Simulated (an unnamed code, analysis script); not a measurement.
# Free-standing square Nb monolayer, spacing 3.288 Å: energy and field at fixed moment, checked by hand

Runs at fixed total moment give both an energy and the field that holds the moment. Check by hand that one is the integral of the other for a free-standing square Nb monolayer, spacing 3.288 Å, and predict a withheld energy.

Calculated with the unnamed code; PBE, PAW set soft_2.

### Step 1. The starting structure

The cell holds 1 atom: 1 Nb. Cell: a = 3.288 Å, b = 3.288 Å, c = 14.000 Å, α = 90.0°, β = 90.0°, γ = 90.0°. An idealised lattice of chosen spacing, in vacuum. Vacuum lies along c.

### Step 2. One of the runs

input.yaml reads:

```yaml
crystal:
  lattice:
    - [3.288, 0.0, 0.0]
    - [0.0, 3.288, 0.0]
    - [0.0, 0.0, 14.0]
  atoms:
    - { symbol: Nb, position: [0.0, 0.0, 0.5], spin: 0.227 }
magnetization:
  spin_polarized: true
  initial_magnetization: 0.227
  spin_locking: { lock_magnetization: hard }
kpoints:
  mp_grid: { grid: [16, 16, 1] }
hamiltonian:
  xc: pbe
scf:
  occupations: { method: fermi_dirac, width: 0.05 }
  max_iter: 120
  convergence: { dr2_threshold: 1.0e-08 }
basis:
  ecutwfc: 420.0
```

Command:

```bash
$ dft run input.yaml --threads 1 --pin off --max-ram 3072MiB --backend cpu --events-out ev --progress --plain --runs-dir out
```

Numbers of over 12 decimals in the logs are rounded to 6 here.

Log:

```text
Engine: dft, aarch64-unknown-linux-gnu
Pseudopotentials: kind: paw
Pseudopotential: Nb, paw, valence charge 13, recommended cutoff 420 eV (normal), Nb.paw
Functional definition: PBE
  parameter kappa = 0.804
  parameter beta = 0.066725
  exchange = pbe_x(kappa = kappa, mu = beta*pi^2/3)
  correlation = pbe_c(beta = beta)
Crystal: 1 atoms, lattice volume = 151.353 Å³
Basis set: ecut = 420 eV, 2991 PW (Γ)
[...]
E_nonlocal   = 122.804241
  E_hartree    = 1501.973390
  E_xc         = -168.353238
  E_vxc        = -203.229287  (∫ρ·V_xc dr)
  E_paw        = -3073.747488  (= ΣΔE_a)
  E_vpaw       = -107.746310  (= ΣTr[D̂ρ^β])
  E_aug_tail   = 0.000007  (compensation charges beyond the density's cutoff)
  E_ewald      = 206.719694
  E_smearing   = -0.032591  (= −TS)
  E_closure    = 0.000000  (closes the sum)
  Σ components = -4547.709943   (vs F -4547.709943, Δ=0.00e0)
[key lines of the parts left out:]
SCF converged after 12 iterations
Magnetization: 0.2270 μB (6.6135 up, 6.3865 down)
Free energy (F): -4547.709943 eV
Fermi energy:    -1.337879 (↑ -1.383477, ↓ -1.292281) eV
```

Elapsed: 8.3 s, on 1 thread of Arm Neoverse V2, shared host; peak memory 0.42 GiB.

### Step 3. The table

The runs differ in the fixed total moment M alone. Energies count from a run without spin. The field is B = (E_F↑ − E_F↓)/2μB.

| M (μB a cell) | E (meV a cell) | B (T) |
| --- | --- | --- |
| 0.227 | -5.30 | -788 |
| 0.455 | -17.84 | -1025 |
| 0.682 | -31.88 | -1135 |
| 0.909 | -48.34 | -1389 |
| 1.136 | -68.69 | -1707 |
| 1.364 | -93.02 | -1964 |
| 1.591 | ? | -2127 |
| 1.818 | -148.39 | -2174 |
| 2.045 | -176.79 | -2146 |
| 2.273 | -204.81 | -2081 |
| 2.5 | -230.56 | -1762 |

Wanted: E at M = 1.591 μB.

### Step 4. The relation

Moving δN electrons from the down to the up channel costs (E_F↑ − E_F↓) δN and raises M by 2 μB δN, so dE/dM = (E_F↑ − E_F↓)/2μB = B, and one tesla is 0.05788 meV per μB. Between neighbours the trapezoid rule gives ΔE ≈ ½ (B₁ + B₂) ΔM × 0.05788:

| from M | to M | ΔE by the rule (meV) | ΔE of the runs (meV) |
| --- | --- | --- | --- |
| 0.227 | 0.455 | -11.96 | -12.54 |
| 0.455 | 0.682 | -14.19 | -14.05 |
| 0.682 | 0.909 | -16.59 | -16.45 |
| 0.909 | 1.136 | -20.34 | -20.35 |
| 1.136 | 1.364 | -24.23 | -24.33 |
| 1.364 | 1.591 | -26.87 | ? |
| 1.591 | 1.818 | -28.26 | ? |
| 1.818 | 2.045 | -28.38 | -28.40 |
| 2.045 | 2.273 | -27.89 | -28.02 |
| 2.273 | 2.5 | -25.25 | -25.74 |

So E(1.591) ≈ -93.02 + ½ × (-1964 + -2127) × 0.227 × 0.05788 = -119.9 meV.

### Step 5. What came out

```yaml
predicted_energy: -120 meV
computed_energy: -120 meV
```

What this shows: The rule predicts -119.9 meV, and the run gave -120.0 meV; the trapezoid rule takes B as linear between the points. The field is negative throughout, so the minimum lies beyond the range; a free run settled at 2.73 μB. Only parallel starts were used; spin–orbit coupling and spin fluctuations are left out. Energies are free energies at a smearing of 0.05 eV, and with partly filled levels differences shift, at times strongly, as the smearing goes to zero. The cell was taken as built, with atoms unrelaxed.

[Logs and program files are shortened in this print: banners, set-up blocks, solver, clock and traceback lines can be left out without a mark of their own.]

[Logs are printed without paths, hosts, clocks, repeated set-up lines and the standing remarks that a program may print on its own settings, such as how far it seeks lower states.]

[Hosts, paths, dates, database ids (printed as entryN), source tags and the programs' standing remarks are cut or masked in the printed files.]
